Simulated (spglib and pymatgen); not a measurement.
```yaml
crystal:
  lattice:
    - [6.81223, 0.00000, 0.00000]
    - [-3.40611, 5.89956, 0.00000]
    - [0.00000, 0.00000, 5.26544]
  atoms:
    - { symbol: Dy, position: [0.17556, 0.35113, 0.25000] }
    - { symbol: Dy, position: [0.82444, 0.64887, 0.75000] }
    - { symbol: Dy, position: [0.82444, 0.17556, 0.75000] }
    - { symbol: Dy, position: [0.17556, 0.82444, 0.25000] }
    - { symbol: Dy, position: [0.64887, 0.82444, 0.25000] }
    - { symbol: Dy, position: [0.35113, 0.17556, 0.75000] }
    - { symbol: Al, position: [0.33333, 0.66667, 0.75000] }
    - { symbol: Al, position: [0.66667, 0.33333, 0.25000] }
```

**Question.** Give the reciprocal lattice vectors (with 2π) and the volume of the Brillouin zone.

**Answer.** rows in 1/Å:
```
0.9223  0.5325  0.0000
0.0000  1.0650  0.0000
0.0000  0.0000  1.1933
```

Zone volume 1.172 Å⁻³.

**Question.** How many irreducible k-points remain of a Γ-centred 8×8×8 mesh, with time reversal?

**Answer.** 50 of 512.

**Question.** Give a standard band path and its points in this reciprocal basis.

**Answer.** Several could match; the one computed here: the path of Hinuma et al. (seekpath, lattice type hP2): Γ–M, M–K, K–Γ, Γ–A, A–L, L–H, H–A, L–M, H–K.

```
point      k1      k2      k3
-----  ------  ------  ------
Γ      0.0000  0.0000  0.0000
M      0.5000  0.0000  0.0000
K      0.3333  0.3333  0.0000
A      0.0000  0.0000  0.5000
L      0.5000  0.0000  0.5000
H      0.3333  0.3333  0.5000
```

Coordinates from mp-1184122 of the Materials Project (computed, not measured). Analysis: spglib and pymatgen, 0.01 Å.
